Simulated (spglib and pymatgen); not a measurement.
An unreduced description of a crystal follows.

```
CELL_PARAMETERS angstrom
      0.00000     0.00000     9.44913
      0.00000    -4.48399     0.00000
      7.41207     0.00000     9.44913
ATOMIC_POSITIONS crystal
  Ga 0.96452 0.94776 0.10452
  Ga 0.09196 0.44776 0.47708
  Ga 0.16024 0.44776 0.97708
  Ga 0.03280 0.94776 0.60452
  H  0.16492 0.94776 0.64411
  H  0.80270 0.94776 0.31880
  H  0.32206 0.44776 0.76280
  H  0.95984 0.44776 0.43749
  H  0.75322 0.94776 0.14411
  H  0.76606 0.94776 0.81880
  H  0.37154 0.44776 0.93749
  H  0.35870 0.44776 0.26280
  Rb 0.85584 0.44776 0.92107
  Rb 0.26892 0.94776 0.16053
  Rb 0.61638 0.94776 0.66053
  Rb 0.50838 0.44776 0.42107
```

What is the symmetry of this crystal? Give space group, standard cell and sites.

Orthorhombic, point group mmm, Pearson symbol oP16; the primitive cell holds 16 atoms. Sites, in one of the equivalent choices of origin:

Space group Pnma (No. 62); a = 7.412 Å, b = 4.484 Å, c = 9.449 Å, α = 90.00°, β = 90.00°, γ = 90.00°

```tsv
atom	site	symmetry	x	y	z
Rb	4c	.m.	0.1197	0.2500	0.1737
Ga	4c	.m.	0.0637	0.2500	0.5341
H	4c	.m.	0.2780	0.2500	0.4817
H	4c	.m.	0.1033	0.2500	0.7058
```

The structure is the DFT-relaxed one (GGA, GGA+U or r2SCAN) of Materials Project entry mp-974682. Worked out with spglib and pymatgen to 0.01 Å.
